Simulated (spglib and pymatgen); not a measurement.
Space group P6₃/mmc (No. 194); a = 8.479 Å, b = 8.479 Å, c = 21.344 Å, α = 90.00°, β = 90.00°, γ = 120.00°

| atom | site | symmetry | x | y | z |
|---|---|---|---|---|---|
| Cs | 4f | 3m. | 0.6667 | 0.3333 | 0.0766 |
| Cs | 2b | -6m2 | 0.0000 | 0.0000 | 0.2500 |
| Sb | 4f | 3m. | 0.3333 | 0.6667 | 0.1566 |
| I | 12k | .m. | 0.1670 | 0.3340 | 0.0830 |
| I | 6h | mm2 | 0.5036 | 0.0072 | 0.2500 |

**Question.** Which lines does a powder of this crystal give with neutron radiation (λ = 1.5401 Å)?

**Answer.** Simulated powder pattern, neutron, λ = 1.5401 Å (kinematic, ideal powder, no thermal factors, coherent scattering alone; the 30 strongest lines at most, above 1 %, up to 2θ = 90°):

```
2θ (°)  I/Imax (%)                     hkl
------  ----------  ----------------------
12.73           22              (1 0 -1 1)
25.00           45                  (0006)
25.63           83              (2 0 -2 2)
27.30           99              (2 0 -2 3)
29.50           85              (2 0 -2 4)
32.12           53              (2 0 -2 5)
38.33           19              (2 0 -2 7)
41.81           42              (2 0 -2 8)
42.60          100              (2 2 -4 0)
45.48           55              (2 0 -2 9)
50.03           76              (2 2 -4 6)
50.38           24              (4 0 -4 2)
51.31           22              (0 0 0 12)
51.34           32              (4 0 -4 3)
52.67           30              (4 0 -4 4)
54.34           21              (4 0 -4 5)
61.22           22              (4 0 -4 8)
64.07           31              (4 0 -4 9)
66.31           23             (2 0 -2 14)
68.05           30              (4 2 -6 2)
68.83           83             (2 2 -4 12)
68.85           41              (4 2 -6 3)
69.97           39              (4 2 -6 4)
71.39           28              (4 2 -6 5)
75.78           16             (2 0 -2 16)
77.43           32              (4 2 -6 8)
77.98           41  (6 0 -6 0)+(4 0 -4 13)
80.02           47              (4 2 -6 9)
82.08           18             (4 0 -4 14)
83.43           37              (6 0 -6 6)
```

Coordinates from mp-23029 of the Materials Project (computed, not measured). Analysis: spglib and pymatgen, 0.01 Å.
